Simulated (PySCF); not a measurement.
Gas-phase reaction: MoOF4 + 3 H2O = MoO2(OH)2 + 4 H + 4 F

Method: PySCF energies (xtb for GFN2) plus ideal-gas RRHO corrections (1 bar). † marks an energy on the PBE0/def2-TZVP geometry and frequencies; other levels use their own. CCSD(T) freezes the core. Open shells (unrestricted): H (multiplicity 2), F (multiplicity 2, electronic degeneracy 6); the rest are closed-shell singlets. GFN2 has no spin-polarisation term. Spin-orbit splitting is ignored; it lowers the true energy and changes the entropy of F. Mo: scalar-relativistic def2 core potential, no spin-orbit coupling. No R ln 2 is added for the mirror-image form of MoO2(OH)2. CCSD(T) isn't extrapolated to the basis-set limit; its ΔH°(298 K) is 2153.9 kJ in def2-SVP and 2291.2 kJ in def2-TZVPP. The harmonic model lacks anharmonicity and excited electronic states, which grow with temperature; levels with a mode under 35 cm⁻¹ are left out. Soft modes under 120 cm⁻¹ make the harmonic entropy rough for MoOF4. Warning, large T1 diagnostic: MoO2(OH)2, MoOF4 (CCSD(T)/def2-SVP†, CCSD(T)/def2-TZVPP†). Warning, point group unlike the PBE0 one: MoO2(OH)2 (GFN2-xTB).

ΔH° and ΔS° at 298 K: CCSD(T)/def2-SVP† 2154 kJ, 529 J/K; CCSD(T)/def2-TZVPP† 2291 kJ, 529 J/K; GFN2-xTB 2603 kJ, 537 J/K; M06-2X/def2-TZVP† 2294 kJ, 529 J/K; PBE/def2-SVP 2370 kJ, 530 J/K; PBE0/def2-SVP† 2259 kJ, 529 J/K.

With the heat capacities included, give log10 K (1 bar) at 1000, 1200, 1400, 1600, 2000 K from CCSD(T)/def2-SVP†, CCSD(T)/def2-TZVPP†, GFN2-xTB, M06-2X/def2-TZVP†, PBE/def2-SVP, PBE0/def2-SVP†.


```csv
T (K),CCSD(T)/def2-SVP†,CCSD(T)/def2-TZVPP†,GFN2-xTB,M06-2X/def2-TZVP†,PBE/def2-SVP,PBE0/def2-SVP†
1000,-83.1,-90.3,-106.1,-90.4,-94.3,-88.6
1200,-63.9,-69.9,-83.1,-70.0,-73.3,-68.5
1400,-50.2,-55.3,-66.5,-55.4,-58.2,-54.1
1600,-39.8,-44.3,-54.1,-44.4,-46.8,-43.3
2000,-25.2,-28.8,-36.6,-28.9,-30.9,-28.0
```
